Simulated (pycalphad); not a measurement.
All values are pycalphad results on the COST 507 light-alloy database (1999) (1 atm), not direct measurements. The data set is of 1999 and partly superseded.

Molar enthalpy of Zn-51.6Mg (at.%) in equilibrium (SER reference):

```json
[
 {"T (°C)": "877", "H (kJ/mol)": "27.96", "phases": "liquid"},
 {"T (°C)": "837", "H (kJ/mol)": "26.59", "phases": "liquid"},
 {"T (°C)": "797", "H (kJ/mol)": "25.20", "phases": "liquid"},
 {"T (°C)": "757", "H (kJ/mol)": "23.77", "phases": "liquid"},
 {"T (°C)": "717", "H (kJ/mol)": "22.32", "phases": "liquid"},
 {"T (°C)": "677", "H (kJ/mol)": "20.83", "phases": "liquid"},
 {"T (°C)": "637", "H (kJ/mol)": "19.31", "phases": "liquid"},
 {"T (°C)": "597", "H (kJ/mol)": "17.77", "phases": "liquid"},
 {"T (°C)": "557", "H (kJ/mol)": "16.23", "phases": "liquid"},
 {"T (°C)": "537", "H (kJ/mol)": "15.45", "phases": "liquid"},
 {"T (°C)": "517", "H (kJ/mol)": "13.62", "phases": "liquid + LAVES_C14"},
 {"T (°C)": "477", "H (kJ/mol)": "9.98", "phases": "liquid + LAVES_C14"},
 {"T (°C)": "437", "H (kJ/mol)": "7.45", "phases": "liquid + LAVES_C14"},
 {"T (°C)": "377", "H (kJ/mol)": "3.53", "phases": "MG2ZN3 + liquid"},
 {"T (°C)": "337", "H (kJ/mol)": "-0.41", "phases": "MGZN + MG7ZN3"},
 {"T (°C)": "317", "H (kJ/mol)": "-1.01", "phases": "MGZN + hcp"},
 {"T (°C)": "297", "H (kJ/mol)": "-1.58", "phases": "MGZN + hcp"},
 {"T (°C)": "257", "H (kJ/mol)": "-2.69", "phases": "MGZN + hcp"},
 {"T (°C)": "217", "H (kJ/mol)": "-3.79", "phases": "MGZN + hcp"},
 {"T (°C)": "177", "H (kJ/mol)": "-4.87", "phases": "MGZN + hcp"},
 {"T (°C)": "137", "H (kJ/mol)": "-5.94", "phases": "MGZN + hcp"},
 {"T (°C)": "97", "H (kJ/mol)": "-6.98", "phases": "MGZN + hcp"}
]
```

Cooling from 537 °C to 337 °C, across the freezing range, releases 15.9 kJ/mol, or 359 J/g. The slope is 39 J/(mol K) in the liquid and 30 J/(mol K) just below the solidus, where it includes any heat of precipitation. Liquidus 528 °C, solidus 341 °C. Changes were sought between steps of 20 K, so a narrower field can be missed.

Database names, with the compositions (at.%) that they take in these runs: LAVES_C14: Zn 66 Mg 34; MG2ZN3: Zn 60 Mg 40; MGZN: Zn 52 Mg 48; MG7ZN3: Mg 72 Zn 28.
